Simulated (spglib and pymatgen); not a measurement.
## Nb2PdS6 in C2/m

```cif
data_Nb4Pd2S12
_chemical_formula_sum 'Nb4 Pd2 S12'
_space_group_name_H-M_alt 'C2/m'
_space_group_IT_number 12
_space_group_name_Hall '-C 2y'
_cell_length_a 12.37492
_cell_length_b 3.30376
_cell_length_c 10.16625
_cell_angle_alpha 90.000
_cell_angle_beta 117.259
_cell_angle_gamma 90.000
loop_
_space_group_symop_operation_xyz
  'x, y, z'
  '-x, -y, -z'
  '-x, y, -z'
  'x, -y, z'
  'x+1/2, y+1/2, z'
  '-x+1/2, -y+1/2, -z'
  '-x+1/2, y+1/2, -z'
  'x+1/2, -y+1/2, z'
loop_
_atom_site_label
_atom_site_type_symbol
_atom_site_symmetry_multiplicity
_atom_site_Wyckoff_symbol
_atom_site_fract_x
_atom_site_fract_y
_atom_site_fract_z
_atom_site_occupancy
Nb1 Nb 4 i 0.18313 0.50000 0.29251 1
Pd1 Pd 2 a 0.00000 0.00000 0.00000 1
S1 S 4 i 0.01470 0.00000 0.23786 1
S2 S 4 i 0.33625 0.00000 0.46071 1
S3 S 4 i 0.21216 0.00000 0.12745 1
```

**Question.** Describe the stacking of atomic layers parallel to (001) and the surface mesh of an ideal cut.

**Answer.** Surface mesh 3.304 Å × 6.404 Å, angle 104.9°, area 20.44 Å². The stacking repeats (up to a lateral shift) every 9.037 Å. Layers (atoms within 0.1 Å grouped), per mesh:

```tsv
layer	height (Å)	atoms	gap to next (Å)
1	0.00	S	0.71
2	0.71	S	1.52
3	2.23	Nb	0.49
4	2.72	S	1.00
5	3.72	S	1.15
6	4.87	Pd	1.15
7	6.03	S	1.00
8	7.02	S	0.49
9	7.52	Nb	1.52
```

Structure: Materials Project mp-1080466, relaxed with DFT. Worked out with spglib and pymatgen to 0.01 Å.
